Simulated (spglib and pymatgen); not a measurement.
## Sr₂MnMoO₆ in P4₂/n

Space group P4₂/n, origin choice 1 (No. 86); a = b = 8.0961 Å, c = 8.1624 Å, α = β = γ = 90.00°

```csv
atom,site,symmetry,x,y,z
Sr,2a,-4..,0.0000,0.0000,0.0000
Sr,4e,2..,0.5000,0.0000,0.0127
Sr,2b,-4..,0.0000,0.0000,0.5000
Mn,4d,-1,0.7500,0.7500,0.7500
Mo,4c,-1,0.2500,0.2500,0.2500
O,8g,1,0.0139,0.2071,0.2715
O,8g,1,0.2305,0.2275,0.0128
O,8g,1,0.2961,0.0140,0.2682
```

### Question
State what symmetry allows for the dielectric, piezoelectric and elastic tensors.

### Answer
```
Property                                                                                         Result
------------------------  -----------------------------------------------------------------------------
Point group                                                                                         4/m
Centre of inversion                                                                                 yes
Chiral (Sohncke) group                                                                               no
Spontaneous polarisation                                                                      forbidden
Dielectric tensor                                                 2 independent; non-zero ε11, ε22, ε33
Piezoelectric tensor                                                                           all zero
Elastic tensor            7 independent; non-zero C11, C12, C13, C16, C22, C23, C26, C33, C44, C55, C66
```

(Cartesian frame: a along x, b in the xy plane; Voigt indices.)

Coordinates from mp-705116 of the Materials Project (computed, not measured). (spglib and pymatgen; tolerance 0.01 Å.)
